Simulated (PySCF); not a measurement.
Gas-phase reaction: NH2 + 2 NH3 + SiN = Si(NH2)4

Computed with PySCF and rigid-rotor harmonic-oscillator thermochemistry at 1 bar. † marks an energy on the PBE0/def2-TZVP geometry and frequencies; other levels use their own. 6-31G* has spherical d functions here. Open shells (unrestricted): NH2 (multiplicity 2), SiN (multiplicity 2); the rest are closed-shell singlets. B3LYP is the form with VWN-RPA correlation. Si(NH2)4: computed as isolated molecules; such fragments, hydroxides, amides, oligomers or adducts are transient or little studied in the gas.

```
level              ΔH°(298 K), kJ
-----------------  --------------
B3LYP/6-31G*                    …
B3LYP/def2-TZVP†             -893
BLYP/def2-TZVP†                 …
PBE/def2-TZVP†                  …
r2SCAN/def2-TZVP†            -943
LDA/def2-TZVP†              -1080
```

Fill in the missing entries.


- B3LYP/6-31G*, ΔH°(298 K), kJ: -871
- BLYP/def2-TZVP†, ΔH°(298 K), kJ: -830
- PBE/def2-TZVP†, ΔH°(298 K), kJ: -903
